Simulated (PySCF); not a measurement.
Gas-phase reaction: 2 TiCl3NH2 + H2 + 2 Cl = 2 TiCl4 + 2 NH3

Computed with PySCF and rigid-rotor harmonic-oscillator thermochemistry at 1 bar. † marks an energy on the PBE0/def2-TZVP geometry and frequencies. MP2 freezes the core. Open shells (unrestricted): Cl (multiplicity 2, electronic degeneracy 6); the rest are closed-shell singlets. Spin-orbit splitting is ignored; it lowers the true energy and changes the entropy of Cl. B3LYP is the form with VWN-RPA correlation. TiCl3NH2: computed as isolated molecules; such fragments, hydroxides, amides, oligomers or adducts are transient or little studied in the gas. MP2 isn't extrapolated to the basis-set limit; its ΔH°(298 K) is -514.5 kJ in def2-SVP and -571.6 kJ in def2-TZVPP. The harmonic model lacks anharmonicity and excited electronic states, which grow with temperature; levels with a mode under 35 cm⁻¹ are left out. Soft modes under 120 cm⁻¹ make the harmonic entropy rough for TiCl3NH2, TiCl4.

ΔH° and ΔS° at 298 K: B3LYP/def2-TZVP† -523 kJ, -157 J/K; BLYP/def2-TZVP† -528 kJ, -157 J/K; HF/def2-TZVP† -380 kJ, -157 J/K; M06-2X/def2-TZVP† -523 kJ, -157 J/K; MP2/def2-TZVPP† -572 kJ, -157 J/K; PBE/def2-TZVP† -566 kJ, -157 J/K.

Q: With the heat capacities included, give log10 K (1 bar) at 500, 600, 800, 1200, 2000 K from B3LYP/def2-TZVP†, BLYP/def2-TZVP†, HF/def2-TZVP†, M06-2X/def2-TZVP†, MP2/def2-TZVPP†, PBE/def2-TZVP†.

A: 
| T (K) | B3LYP/def2-TZVP† | BLYP/def2-TZVP† | HF/def2-TZVP† | M06-2X/def2-TZVP† | MP2/def2-TZVPP† | PBE/def2-TZVP† |
|---|---|---|---|---|---|---|
| 500 | 46.2 | 46.7 | 31.2 | 46.2 | 51.3 | 50.7 |
| 600 | 37.0 | 37.3 | 24.5 | 37.0 | 41.2 | 40.7 |
| 800 | 25.3 | 25.6 | 15.9 | 25.3 | 28.4 | 28.1 |
| 1200 | 13.4 | 13.6 | 7.2 | 13.4 | 15.5 | 15.3 |
| 2000 | 3.7 | 3.8 | -0.1 | 3.7 | 5.0 | 4.8 |
